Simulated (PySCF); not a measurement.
ClO3Re, singlet, geometry from GFN2-xTB (such geometries of metal compounds can be far from the true shape) (core potentials on Re); PySCF with DF-REVPBE/def2-SVP.

The PySCF input:
```python
from pyscf import gto, scf, dft

mol = gto.Mole()
mol.atom = '''
    Re    0.168127   -0.013475   -0.119101
    O     1.159726    1.265713    0.262769
    O     0.904925   -1.467002    0.212262
    O    -0.329928    0.062255   -1.703911
    Cl   -1.558074    0.124877    1.103743
'''
mol.basis = 'def2-svp'
mol.ecp = {'Re': 'def2-svp'}
mol.charge = 0
mol.spin = 0
mol.verbose = 4
mol.build()

mf = dft.RKS(mol)
mf.xc = 'revpbe'
mf = mf.density_fit(auxbasis='def2-universal-jkfit')
mf.kernel()
```

### Question
Write the output that PySCF gives for this input, abridged.

### Answer

```
PySCF version 2.14.0

[INPUT] verbose = 4
[INPUT] num. atoms = 5
[INPUT] num. electrons = 56
[INPUT] charge = 0
[INPUT] spin (= nelec alpha-beta = 2S) = 0
[INPUT] symmetry False subgroup None
[INPUT] Mole.unit = angstrom
[INPUT] Symbol           X                Y                Z      unit          X                Y                Z       unit  Magmom
[INPUT]  1 Re     0.168127000000  -0.013475000000  -0.119101000000 AA    0.317713984145  -0.025464059529  -0.225068271162 Bohr   0.0
[INPUT]  2 O      1.159726000000   1.265713000000   0.262769000000 AA    2.191564519537   2.391850922302   0.496561444026 Bohr   0.0
[INPUT]  3 O      0.904925000000  -1.467002000000   0.212262000000 AA    1.710060413272  -2.772232004189   0.401117046652 Bohr   0.0
[INPUT]  4 O     -0.329928000000   0.062255000000  -1.703911000000 AA   -0.623473560826   0.117644899885  -3.219925130634 Bohr   0.0
[INPUT]  5 Cl    -1.558074000000   0.124877000000   1.103743000000 AA   -2.944333141806   0.235983329257   2.085771981906 Bohr   0.0

nuclear repulsion = 285.660828253845
number of shells = 38
number of NR pGTOs = 165
number of NR cGTOs = 92
basis = def2-svp
ecp = {'Re': 'def2-svp'}

******** <class 'pyscf.df.df_jk.DFRKS'> ********
method = DFRKS
initial guess = minao
damping factor = 0
level_shift factor = 0
DIIS = <class 'pyscf.scf.diis.CDIIS'>
diis_start_cycle = 1
diis_space = 8
diis_damp = 0
SCF conv_tol = 1e-09
SCF conv_tol_grad = None
SCF max_cycles = 50
direct_scf = False
XC library pyscf.dft.libxc version 7.1.2
    S. Lehtola, C. Steigemann, M. J. T. Oliveira, and M. A. L. Marques,  SoftwareX 7, 1–5 (2018)
XC functionals = revpbe
    Y. Zhang and W. Yang,  Phys. Rev. Lett. 80, 890 (1998)
    J. P. Perdew, K. Burke, and M. Ernzerhof,  Phys. Rev. Lett. 77, 3865 (1996)
    J. P. Perdew, K. Burke, and M. Ernzerhof,  Phys. Rev. Lett. 78, 1396 (1997)
radial grids:
    Treutler-Ahlrichs [JCP 102, 346 (1995); DOI:10.1063/1.469408] (M4) radial grids

becke partition: Becke, JCP 88, 2547 (1988); DOI:10.1063/1.454033
pruning grids: <function nwchem_prune>
grids dens level: 3
symmetrized grids: False
atomic radii adjust function: <function treutler_atomic_radii_adjust>
small_rho_cutoff = 0
Set gradient conv threshold to 3.16228e-05
Initial guess from minao.
tot grids = 85440
init E= -751.93377999195
  HOMO = -0.572143509933963  LUMO = -0.375652681416359  gap/eV = 5.34679
cycle= 1 E= -763.250749885342  delta_E= -11.3  |g|= 1.85  |ddm|= 7.86
  HOMO = -0.0989057822938139  LUMO = -0.068420541977108  gap/eV = 0.82955
cycle= 2 E= -754.940874913883  delta_E= 8.31  |g|= 5.73  |ddm|= 7.73
  HOMO = -0.274508886404982  LUMO = -0.0793410267545009  gap/eV = 5.31079
cycle= 3 E= -763.847310950524  delta_E= -8.91  |g|= 0.569  |ddm|= 7.26
  HOMO = -0.339898291603152  LUMO = -0.166489610459184  gap/eV = 4.71869
cycle= 4 E= -763.911032476482  delta_E= -0.0637  |g|= 0.242  |ddm|= 0.775
  HOMO = -0.303807474544839  LUMO = -0.127415413335174  gap/eV = 4.79987
cycle= 5 E= -763.923124770605  delta_E= -0.0121  |g|= 0.0578  |ddm|= 0.267
  HOMO = -0.308048562867867  LUMO = -0.131061303280763  gap/eV = 4.81607
cycle= 6 E= -763.924144593073  delta_E= -0.00102  |g|= 0.017  |ddm|= 0.0919
  HOMO = -0.307081242287201  LUMO = -0.129777518839042  gap/eV = 4.82468
cycle= 7 E= -763.924212084235  delta_E= -6.75e-05  |g|= 0.00493  |ddm|= 0.0185
  HOMO = -0.307267381960861  LUMO = -0.130082864921894  gap/eV = 4.82144
cycle= 8 E= -763.92421330391  delta_E= -1.22e-06  |g|= 0.00439  |ddm|= 0.00545
  HOMO = -0.307281783056622  LUMO = -0.130088788313211  gap/eV = 4.82167
cycle= 9 E= -763.924216905566  delta_E= -3.6e-06  |g|= 0.00122  |ddm|= 0.00347
  HOMO = -0.307250983133613  LUMO = -0.130083534662461  gap/eV = 4.82097
cycle= 10 E= -763.92421720081  delta_E= -2.95e-07  |g|= 0.000205  |ddm|= 0.000785
  HOMO = -0.307238527261319  LUMO = -0.130081261369003  gap/eV = 4.82069
cycle= 11 E= -763.924217210296  delta_E= -9.49e-09  |g|= 2.8e-05  |ddm|= 0.000211
  HOMO = -0.307239105642228  LUMO = -0.130082695364495  gap/eV = 4.82067
cycle= 12 E= -763.92421720935  delta_E= 9.47e-10  |g|= 7.53e-05  |ddm|= 6.76e-05
  HOMO = -0.307239415144505  LUMO = -0.130082249047167  gap/eV = 4.82069
cycle= 13 E= -763.924217210501  delta_E= -1.15e-09  |g|= 3.41e-06  |ddm|= 5.27e-05
  HOMO = -0.307239918832417  LUMO = -0.130082648472816  gap/eV = 4.82069
cycle= 14 E= -763.924217210499  delta_E= 1.82e-12  |g|= 1.88e-06  |ddm|= 5.24e-06
  HOMO = -0.307239341795781  LUMO = -0.13008213144199  gap/eV = 4.82069
Extra cycle  E= -763.924217210497  delta_E= 1.59e-12  |g|= 3.76e-06  |ddm|= 6.82e-06
converged SCF energy = -763.924217210497
```
